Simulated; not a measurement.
## Unnamed-code run on TiAl (P4/mmm, 2 atoms in the cell): self-consistent single point

Level of theory: PBE, PAW files (plane waves; the unnamed code).

Input:

Input for the unnamed code:
```yaml
# TiAl
crystal:
  lattice:
    - [2.84415000, 0.00000000, 0.00000000]
    - [0.00000000, 2.84415000, 0.00000000]
    - [0.00000000, 0.00000000, 4.09035000]
  atoms:
    - { symbol: Ti, position: [0.00000000, 0.00000000, 0.00000000] }
    - { symbol: Al, position: [0.50000000, 0.50000000, 0.50000000] }
basis:
  ecutwfc: 420.0 eV
kpoints:
  mp_grid: { grid: [12, 12, 8] }
hamiltonian:
  xc: pbe
  pseudopotentials: { paw: { folder: ./paw }, kind: paw }
scf:
  occupations: { method: gaussian, width: 0.1 eV }
output:
  forces: true
  eigenvalues: true
  stress: true
```

Output, abridged:

```
WARN dft: RAYON_NUM_THREADS=1 ignored (pool sized by the plan → 1); use --threads N
Pseudopotentials: kind: paw
Pseudopotential: Ti, paw, valence charge 12
Pseudopotential: Al, paw, valence charge 3
Crystal: 2 atoms, lattice volume = 33.088 Å³
Basis set: ecut = 420 eV, 673 PW (Γ), exchange–correlation on 40×40×60 points (8 copies of the dense FFT grid, shifted against one another)
Bands: 12, of which v1, the nominal top of the filled ones, is band 8 counted from 1 (7 counted from 0)
Symmetry: 16 space group operations
Space group: P4/mmm (ITA 123), of the structure as read, at distance tolerance 3.2e-5 Å
k-points: 140 of 1152
Initial density: superposition of atomic densities (chi_scale 0.1, normalization cell, long waves kept (reshape's long-wave potential 0.00 eV rms))
Initial wavefunctions: pseudopotential atomic-orbital guess
Eigensolver: davidson
Functional: x = pbe(κ = 0.804, μ = 0.2195149727645171), c = pbe(β = 0.06672455060314922)
SCF iter   1: F=—  HF=-3038.194379 eV  |F-HF|=—  |Δ(HF+E_count)|=         —  Δρ=4.25e-2  dr2=5.75e-1  ethr=3.10e-3  ⟨swp⟩=4.9  Hψ=8439  notcnv=0
all-band conjugate gradients solve this SCF's bands
preconditioner: auto → none
SCF iter   2: F=—  HF=-3038.063855 eV  |F-HF|=—  |Δ(HF+E_count)|=   1.31e-1  Δρ=2.30e-2  dr2=2.00e-1  ethr=3.10e-3  ⟨swp⟩=2.0  Hψ=3368  notcnv=0  defer=29
SCF iter   3: F=—  HF=-3037.985803 eV  |F-HF|=—  |Δ(HF+E_count)|=   7.81e-2  Δρ=2.88e-3  dr2=4.70e-3  ethr=1.33e-3  ⟨swp⟩=2.0  Hψ=2728  notcnv=0  defer=32
SCF iter   4: F=—  HF=-3037.984684 eV  |F-HF|=—  |Δ(HF+E_count)|=   1.12e-3  Δρ=7.77e-4  dr2=2.65e-4  ethr=3.13e-5  ⟨swp⟩=2.2  Hψ=2870  notcnv=0  defer=28
SCF iter   5: F=—  HF=-3037.984625 eV  |F-HF|=—  |Δ(HF+E_count)|=   5.92e-5  Δρ=1.63e-4  dr2=9.94e-6  ethr=1.77e-6  ⟨swp⟩=2.4  Hψ=2152  notcnv=0  defer=28
SCF iter   6: F=—  HF=-3037.984586 eV  |F-HF|=—  |Δ(HF+E_count)|=   3.89e-5  Δρ=2.76e-5  dr2=1.75e-7  ethr=6.63e-8  ⟨swp⟩=2.1  Hψ=2173  notcnv=0  defer=28
SCF iter   7: F=-3037.984586 eV  HF=-3037.984586 eV  |F-HF|=1.35e-10  |Δ(HF+E_count)|=   1.76e-8  Δρ=2.67e-6  dr2=1.55e-9  ethr=6.67e-10  ⟨swp⟩=5.4  Hψ=7071  notcnv=0
SCF 1 converged in 7 iterations: F = -3037.984586 eV  dr2 = 1.55e-9
SCF converged after 7 iterations
Free energy (F): -3037.984586 eV
Harris-Foulkes:  -3037.984586 eV  (|F-HF|=1.35e-10)
Internal energy: -3037.976631 eV  (E = F + TS)
E sigma→0 (E₀):  -3037.980608 eV
Entropy (-TS):   -0.007954 eV (-3.977 meV/atom)
Fermi energy:    10.660304 eV
--- Per-component energies (eV) ---
  E_band       = -169.534176
  E_kinetic    = 303.558472
  E_local      = -1145.116266  (includes V_loc(G=0)·N_el)
  E_nonlocal   = 71.217299
  E_hartree    = 476.456222
  E_xc         = -153.984336
  E_vxc        = -174.810443  (∫ρ·V_xc dr)
  E_paw        = -1511.779277  (= ΣΔE_a)
  E_vpaw       = -177.296251  (= ΣTr[D̂ρ^β])
  E_aug_tail   = -0.000091  (compensation charges beyond the density's cutoff)
  E_ewald      = -1078.328654
  E_smearing   = -0.007954  (= −TS)
  E_closure    = -0.000000  (closes the sum)
  Σ components = -3037.984586   (vs F -3037.984586, Δ=0.00e0)
--- Forces (eV/Å), atoms counted from 1 ---
  atom   1  Ti    -0.00000000     0.00000000     0.00000000
  atom   2  Al     0.00000000    -0.00000000     0.00000000
  max |Σ_I F_I| component: 3.94e-31 eV/Å
--- Stress (GPa, compression-positive) ---
       -2.085607       0.000000       0.000000
        0.000000      -2.085607       0.000000
        0.000000       0.000000      -2.109137
  P = ⅓ Tr σ = -2.0935 GPa (-20.935 kbar)
  The stress holds the Pulay correction. Without it, at fixed plane waves, as pw.x and ABINIT print it: P = -2.1356 GPa
--- Band table (eV; the first three rows and the last of 140) ---
  k-point 0: bands = ["-45.9761", "-22.3772", "-21.9542", "-21.9542", "1.7371", "8.8495", "9.8495", "10.3145", "12.7710", "12.7710", "13.8839", "16.7113"]
  k-point 1: bands = ["-45.9760", "-22.3794", "-21.9542", "-21.9542", "1.8772", "8.2314", "9.8727", "10.6123", "12.7150", "12.7150", "13.8858", "17.1862"]
  k-point 2: bands = ["-45.9759", "-22.3849", "-21.9540", "-21.9540", "2.2757", "7.0921", "9.9300", "10.9852", "12.5877", "12.5877", "13.8905", "18.3302"]
  k-point 139: bands = ["-45.8710", "-22.3344", "-22.3344", "-22.2843", "8.2234", "8.4555", "8.4555", "12.3185", "12.7467", "13.3726", "14.7479", "14.7479"]
```

The run converged in 7 iterations.

The starting cell has typed, rounded lattice constants, without a prior relaxation at this level. Its lattice was rescaled by up to half a per cent. Spin polarisation is off. The unnamed code's pressure includes its estimate of the finite-basis (Pulay) stress.
